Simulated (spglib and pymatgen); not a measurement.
Total pair distribution g(r) of the ideal crystal, all pairs weighted alike, broadened by a Gaussian of σ = 0.08 Å:

| r (Å) | g(r) |
|---|---|
| 2.5 | 0.00 |
| 2.6 | 0.01 |
| 2.7 | 0.13 |
| 2.8 | 0.41 |
| 2.9 | 0.74 |
| 3.0 | 1.49 |
| 3.1 | 2.28 |
| 3.2 | 3.52 |
| 3.3 | 1.62 |
| 3.4 | 0.45 |
| 3.5 | 1.73 |
| 3.6 | 2.59 |
| 3.7 | 1.52 |
| 3.8 | 1.80 |
| 3.9 | 2.09 |
| 4.0 | 0.99 |
| 4.1 | 0.76 |
| 4.2 | 0.91 |
| 4.3 | 0.51 |
| 4.4 | 0.79 |
| 4.5 | 1.92 |
| 4.6 | 1.51 |
| 4.7 | 0.37 |
| 4.8 | 0.04 |
| 4.9 | 0.25 |
| 5.0 | 0.78 |
| 5.1 | 0.67 |
| 5.2 | 0.21 |
| 5.3 | 0.21 |
| 5.4 | 0.14 |
| 5.5 | 0.14 |
| 5.6 | 0.56 |
| 5.7 | 0.64 |
| 5.8 | 0.41 |
| 5.9 | 1.43 |
| 6.0 | 2.60 |

Task: To which candidate does the pair distribution belong?
(A) TlPdPb, Fmmm (No. 69), a = 5.9542 Å, b = 9.4631 Å, c = 9.8783 Å, α = β = γ = 90.00°
(B) La2(TlPb)3, Pmmm (No. 47), a = 4.8517 Å, b = 4.8733 Å, c = 9.9717 Å, α = β = γ = 90.00°
(C) Tl4PbSe3, P4/ncc, origin choice 1 (No. 130), a = b = 8.5551 Å, c = 13.0768 Å, α = β = γ = 90.00°
(D) TlPb2Cl5, P2₁/c (No. 14), a = 8.9604 Å, b = 7.9639 Å, c = 12.5866 Å, α = γ = 90.00°, β = 90.13°

Result: C, Tl4PbSe3, P4/ncc, origin choice 1 (No. 130), a = b = 8.5551 Å, c = 13.0768 Å, α = β = γ = 90.00°

Other candidates: TlPdPb, DFT-relaxed, Materials Project mp-1216566; La2(TlPb)3, DFT-relaxed, Materials Project mp-1223251; TlPb2Cl5, DFT-relaxed, Materials Project mp-27283.

Coordinates from mp-1195087 of the Materials Project (computed, not measured). By spglib and pymatgen, symprec 0.01 Å.
